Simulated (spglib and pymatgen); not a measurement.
**TiOF: a form to analyse**

```cif
data_FOTi
_chemical_formula_sum 'Ti1 O1 F1'
_space_group_name_H-M_alt 'P4/mmm'
_space_group_IT_number 123
_space_group_name_Hall '-P 4 2'
_cell_length_a 2.86246
_cell_length_b 2.86246
_cell_length_c 3.93521
_cell_angle_alpha 90.000
_cell_angle_beta 90.000
_cell_angle_gamma 90.000
loop_
_atom_site_label
_atom_site_type_symbol
_atom_site_symmetry_multiplicity
_atom_site_Wyckoff_symbol
_atom_site_fract_x
_atom_site_fract_y
_atom_site_fract_z
_atom_site_occupancy
Ti1 Ti 1 a 0.00000 0.00000 0.00000 1
O1 O 1 c 0.50000 0.50000 0.00000 1
F1 F 1 b 0.00000 0.00000 0.50000 1
```

**Question.** List the strongest reflections for Cu Kα radiation (λ = 1.54184 Å).

**Answer.** Simulated powder pattern, Cu Kα, λ = 1.54184 Å (kinematic, ideal powder, no thermal factors, no anomalous dispersion; the 30 strongest lines at most, above 1 %, up to 2θ = 90°):

```tsv
2θ (°)	I/Imax (%)	hkl
22.59	93	(001)
31.25	100	(100)
38.91	5.5	(101)
44.78	91	(110)
46.13	41	(002)
50.72	35	(111)
56.78	32	(102)
65.18	24	(200)
66.24	45	(112)
69.94	12	(201)
71.99	2.7	(003)
74.06	13	(210)
78.59	2.8	(211)
80.55	1.3	(103)
83.53	21	(202)
88.91	6.1	(113)
```

Coordinates from mp-753657 of the Materials Project (computed, not measured). Analysis: spglib and pymatgen, 0.01 Å.
